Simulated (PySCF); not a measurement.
Gas-phase reaction: 6 HBNH → 2 B + 2 B2H6 + 3 N2

Energies from PySCF, thermal terms from the rigid-rotor harmonic-oscillator model, ideal gas at 1 bar. † marks an energy on the PBE0/def2-TZVP geometry and frequencies; other levels use their own. CCSD(T) freezes the core. 6-31G* has spherical d functions here. Open shells (unrestricted): B (multiplicity 2); the rest are closed-shell singlets. Spin-orbit splitting is ignored; it lowers the true energy and changes the entropy of B. B3LYP is the form with VWN-RPA correlation. HBNH: computed as isolated molecules; such fragments, hydroxides, amides, oligomers or adducts are transient or little studied in the gas. CCSD(T) isn't extrapolated to the basis-set limit.

PBE0/def2-SVP† gives ΔH°(298 K) = 1007 kJ.

What do B3LYP/6-31G*, CCSD(T)/def2-TZVPP†, PBE/def2-TZVP† give?

B3LYP/6-31G*: 909 kJ; CCSD(T)/def2-TZVPP†: 854 kJ; PBE/def2-TZVP†: 989 kJ. For scale, ΔH°(298 K) is 1007 kJ at this level, 953 kJ at ωB97M-V/def2-TZVP†, and runs from 631 to 2129 kJ over the 20 levels computed.
